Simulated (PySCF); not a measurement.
Mo(NH)(S)(F)(NH2) (FH₃MoN₂S), SMILES [NH]=[Mo]([NH2])([F])=[S], multiplicity 1. The structure is a stationary point at PBE-D3(BJ)/def2-SVP. The spin state was assumed, not searched. The structure was generated by enumeration; whether it is a known compound was not checked. The def2 effective core potentials stand for the cores of Mo; spin–orbit coupling is left out. The values are those of a single conformer.

**Question.** Give the equilibrium geometry at PBE-D3(BJ)/def2-SVP (PySCF confirms it by a frequency run) as bond lengths and angles. (An estimate is asked for; the answer gives what the named calculation found.)

**Answer.** This is not unique; one that fits is 
Atoms: Mo1 N2 H3 S4 F5 N6 H7 H8. Bonds (Å): Mo1–N2 1.736, Mo1–S4 2.140, Mo1–F5 1.873, Mo1–N6 1.925, N2–H3 1.028, N6–H7 1.024, N6–H8 1.026. Angles (°): N2–Mo1–S4 110.9, N2–Mo1–F5 109.7, N2–Mo1–N6 104.8, S4–Mo1–F5 110.8, S4–Mo1–N6 109.0, F5–Mo1–N6 111.6, Mo1–N2–H3 151.6, Mo1–N6–H7 124.4, Mo1–N6–H8 122.9, H7–N6–H8 111.4.
Charge 0, spin multiplicity 1.
